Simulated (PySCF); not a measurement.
Gas-phase reaction: 2 Al(CH₃)₃ → 2 AlH₃ + C₆H₆ + 6 H

Energies from PySCF, thermal terms from the rigid-rotor harmonic-oscillator model, ideal gas at 1 bar. † marks an energy on the PBE0/def2-TZVP geometry and frequencies; other levels use their own. MP2 freezes the core. 6-31G* has spherical d functions here. Open shells (unrestricted): H (multiplicity 2); the rest are closed-shell singlets. B3LYP is the form with VWN-RPA correlation. Methyl groups turn as free rotors in Al(CH₃)₃. AlH₃: computed as isolated molecules; such fragments, hydroxides, amides, oligomers or adducts are transient or little studied in the gas. MP2 isn't extrapolated to the basis-set limit; its ΔH°(298 K) is 1578.5 kJ in def2-SVP and 1682.6 kJ in def2-TZVPP. The harmonic model lacks anharmonicity and excited electronic states, which grow with temperature; levels with a mode under 35 cm⁻¹ are left out.

ΔH° and ΔS° at 298 K: B3LYP/def2-TZVP† 1735 kJ, 675 J/K; BLYP/def2-TZVP† 1688 kJ, 675 J/K; HF/6-31G* 1357 kJ, 679 J/K; MP2/def2-SVP† 1578 kJ, 675 J/K; PBE0/def2-SVP† 1698 kJ, 675 J/K; PBE0/def2-TZVP 1727 kJ, 675 J/K.

Question: With the heat capacities included, give log10 K (1 bar) at 500, 800, 1200, 1600, 2000 K from B3LYP/def2-TZVP†, BLYP/def2-TZVP†, HF/6-31G*, MP2/def2-SVP†, PBE0/def2-SVP†, PBE0/def2-TZVP.

Answer: 
```json
[
 {"T (K)": "500", "B3LYP/def2-TZVP†": "-145.6", "BLYP/def2-TZVP†": "-140.6", "HF/6-31G*": "-105.8", "MP2/def2-SVP†": "-129.2", "PBE0/def2-SVP†": "-141.7", "PBE0/def2-TZVP": "-144.7"},
 {"T (K)": "800", "B3LYP/def2-TZVP†": "-76.8", "BLYP/def2-TZVP†": "-73.7", "HF/6-31G*": "-51.8", "MP2/def2-SVP†": "-66.6", "PBE0/def2-SVP†": "-74.4", "PBE0/def2-TZVP": "-76.2"},
 {"T (K)": "1200", "B3LYP/def2-TZVP†": "-38.2", "BLYP/def2-TZVP†": "-36.1", "HF/6-31G*": "-21.4", "MP2/def2-SVP†": "-31.3", "PBE0/def2-SVP†": "-36.5", "PBE0/def2-TZVP": "-37.8"},
 {"T (K)": "1600", "B3LYP/def2-TZVP†": "-18.7", "BLYP/def2-TZVP†": "-17.1", "HF/6-31G*": "-5.9", "MP2/def2-SVP†": "-13.6", "PBE0/def2-SVP†": "-17.5", "PBE0/def2-TZVP": "-18.4"},
 {"T (K)": "2000", "B3LYP/def2-TZVP†": "-6.9", "BLYP/def2-TZVP†": "-5.7", "HF/6-31G*": "3.4", "MP2/def2-SVP†": "-2.8", "PBE0/def2-SVP†": "-6.0", "PBE0/def2-TZVP": "-6.7"}
]
```
